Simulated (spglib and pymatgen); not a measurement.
## Tb3Pr: one structure

A powder of Tb₃Pr is hexagonal.

Simulated powder pattern, Cu Kα, λ = 1.54184 Å (kinematic, ideal powder, no thermal factors, no anomalous dispersion; the 18 strongest lines at most, above 1 %, up to 2θ = 90°):

```json
[
 {"2θ (°)": "7.63", "I/Imax (%)": "1.1"},
 {"2θ (°)": "28.04", "I/Imax (%)": "24"},
 {"2θ (°)": "30.85", "I/Imax (%)": "24"},
 {"2θ (°)": "32.09", "I/Imax (%)": "100"},
 {"2θ (°)": "42.18", "I/Imax (%)": "16"},
 {"2θ (°)": "49.63", "I/Imax (%)": "20"},
 {"2θ (°)": "55.66", "I/Imax (%)": "21"},
 {"2θ (°)": "57.97", "I/Imax (%)": "3.1"},
 {"2θ (°)": "59.59", "I/Imax (%)": "23"},
 {"2θ (°)": "60.33", "I/Imax (%)": "16"},
 {"2θ (°)": "64.28", "I/Imax (%)": "2.9"},
 {"2θ (°)": "67.12", "I/Imax (%)": "3.9"},
 {"2θ (°)": "71.55", "I/Imax (%)": "3.2"},
 {"2θ (°)": "77.77", "I/Imax (%)": "7.7"},
 {"2θ (°)": "79.74", "I/Imax (%)": "2.5"},
 {"2θ (°)": "81.80", "I/Imax (%)": "14"},
 {"2θ (°)": "85.32", "I/Imax (%)": "8.1"},
 {"2θ (°)": "87.90", "I/Imax (%)": "4.0"}
]
```

**Question.** Assign Miller indices and find the cell.

**Answer.** Centring P, a = b = 3.674 Å, c = 11.592 Å, α = β = 90.00°, γ = 120.00°. Lines: 7.63° (0001), 28.04° (1 0 -1 0), 30.85° (0004), 32.09° (1 0 -1 2), 42.18° (1 0 -1 4), 49.63° (1 1 -2 0), 55.66° (1 0 -1 6), 57.97° (2 0 -2 0), 59.59° (1 1 -2 4), 60.33° (2 0 -2 2), 64.28° (0008), 67.12° (2 0 -2 4), 71.55° (1 0 -1 8), 77.77° (2 0 -2 6), 79.74° (2 1 -3 0), 81.80° (2 1 -3 2), 85.32° (1 1 -2 8), 87.90° (2 1 -3 4). The structure behind the pattern has space group P-6m2 (No. 187); the lines alone need not fix it.

Structure: Materials Project mp-1217621, relaxed with DFT. Analysis: spglib and pymatgen, 0.01 Å.
